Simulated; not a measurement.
Some atoms of an NVE trajectory of AlN (wurtzite), cell Al64N64, begun in the crystal structure [in the run: it stayed crystalline; mean temperature 1413 K (target 1400 K); density 3.20 g/cm³, volume +2 % from the start crystal's; mean pressure 1.0 GPa against a target of 0]; time step 1.0 fs, velocity Verlet. The numbers are results of r2SCAN (plane waves, PAW), not measurements. On the run's last frame a denser k-mesh moved the forces by 0.009 eV/Å rms, the static pressure by 0.07 GPa and the free energy by -4 meV/atom, which is about how far such values are converged.

```csv
atom,mass (u),x y z (Å),v (Å/fs),F (eV/Å)
Al15,26.982,1.68587 4.30677 5.04416,0.008997 0.001636 -0.002260,-1.6957 -1.2827 -0.7158
N51,14.007,4.75626 9.71111 1.97978,0.002066 -0.009904 -0.004820,0.0502 -1.5036 -1.4642
Al53,26.982,3.10061 6.98631 0.02153,-0.001584 0.002261 0.003849,1.0892 -0.5135 -1.5331
Al86,26.982,7.92102 6.12204 2.53347,0.007446 -0.002838 -0.005946,-1.3671 -0.6763 -2.3925
```

Q: Give their positions one step later.

A: x' = x + vΔt + FΔt²/(2m), with 1 eV/(Å·u) = 0.0096485 Å/fs².
```json
[
 {"atom": "Al15", "x' y' z' (Å)": "1.69456 4.30818 5.04177"},
 {"atom": "N51", "x' y' z' (Å)": "4.75835 9.70068 1.97446"},
 {"atom": "Al53", "x' y' z' (Å)": "3.09923 6.98848 0.02511"},
 {"atom": "Al86", "x' y' z' (Å)": "7.92822 6.11908 2.52709"}
]
```
